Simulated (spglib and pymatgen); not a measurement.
Space group P4/mbm (No. 127); a = b = 7.7892 Å, c = 3.6216 Å, α = β = γ = 90.00°

```json
[
 {"atom": "Lu", "site": "4g", "symmetry": "m.2m", "x": "0.3313", "y": "0.1687", "z": "0.0000"},
 {"atom": "In", "site": "2b", "symmetry": "4/m..", "x": "0.5000", "y": "0.5000", "z": "0.5000"},
 {"atom": "Au", "site": "4h", "symmetry": "m.2m", "x": "0.1293", "y": "0.3707", "z": "0.5000"}
]
```

Question: List the strongest reflections for Fe Kα radiation (λ = 1.93735 Å).

Answer: Simulated powder pattern, Fe Kα, λ = 1.93735 Å (kinematic, ideal powder, no thermal factors, no anomalous dispersion; the 30 strongest lines at most, above 1 %, up to 2θ = 90°):

| 2θ (°) | d (Å) | I/Imax (%) | hkl |
|---|---|---|---|
| 20.26 | 5.508 | 14 | (110) |
| 28.80 | 3.895 | 2.0 | (200) |
| 31.03 | 3.622 | 2.9 | (001) |
| 41.19 | 2.754 | 4.9 | (220) |
| 42.85 | 2.652 | 15 | (201) |
| 45.39 | 2.511 | 100 | (211) |
| 46.32 | 2.463 | 39 | (310) |
| 53.28 | 2.160 | 7.6 | (320) |
| 56.80 | 2.037 | 3.9 | (311) |
| 59.66 | 1.947 | 7.5 | (400) |
| 61.70 | 1.889 | 4.2 | (410) |
| 62.95 | 1.855 | 7.9 | (321) |
| 63.69 | 1.836 | 7.1 | (330) |
| 64.68 | 1.811 | 12 | (002) |
| 67.58 | 1.742 | 2.6 | (420) |
| 68.54 | 1.720 | 1.3 | (112) |
| 70.67 | 1.675 | 9.1 | (411) |
| 72.53 | 1.638 | 2.6 | (331) |
| 78.71 | 1.528 | 1.2 | (510) |
| 79.62 | 1.513 | 1.6 | (222) |
| 83.20 | 1.459 | 16 | (312) |
| 86.98 | 1.407 | 8.3 | (511) |
| 88.54 | 1.388 | 4.2 | (322) |
| 89.42 | 1.377 | 4.8 | (440) |

The structure is the DFT-relaxed one (GGA, GGA+U or r2SCAN) of Materials Project entry mp-1095152. (spglib and pymatgen; tolerance 0.01 Å.)
